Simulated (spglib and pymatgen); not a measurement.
## LuF₃ in P-3m1

```cif
data_F3Lu
_chemical_formula_sum 'Lu1 F3'
_space_group_name_H-M_alt 'P-3m1'
_space_group_IT_number 164
_space_group_name_Hall '-P 3 2"'
_cell_length_a 3.81589
_cell_length_b 3.81589
_cell_length_c 4.20719
_cell_angle_alpha 90.000
_cell_angle_beta 90.000
_cell_angle_gamma 120.000
loop_
_atom_site_label
_atom_site_type_symbol
_atom_site_symmetry_multiplicity
_atom_site_Wyckoff_symbol
_atom_site_fract_x
_atom_site_fract_y
_atom_site_fract_z
_atom_site_occupancy
Lu1 Lu 1 b 0.00000 0.00000 0.50000 1
F1 F 2 d 0.66667 0.33333 0.39001 1
F2 F 1 a 0.00000 0.00000 0.00000 1
```

Task: What layers does a cut along (001) meet, and what is the surface unit cell?

Result: Surface mesh 3.816 Å × 3.816 Å, angle 120.0°, area 12.61 Å². The stacking repeats (up to a lateral shift) every 4.207 Å. Layers (atoms within 0.1 Å grouped), per mesh:

```tsv
layer	height (Å)	atoms	formal charge	gap to next (Å)
1	0.00	F	-1	0.46
2	0.46	Lu	+3	0.46
3	0.93	F	-1	1.64
4	2.57	F	-1	1.64
```

With formal charges Lu +3, F -1: every repeat unit of whole layers carries a dipole, Tasker type III (polar); the ideal cut needs charge compensation.

The structure is the DFT-relaxed one (GGA, GGA+U or r2SCAN) of Materials Project entry mp-1207204. Worked out with spglib and pymatgen to 0.01 Å.
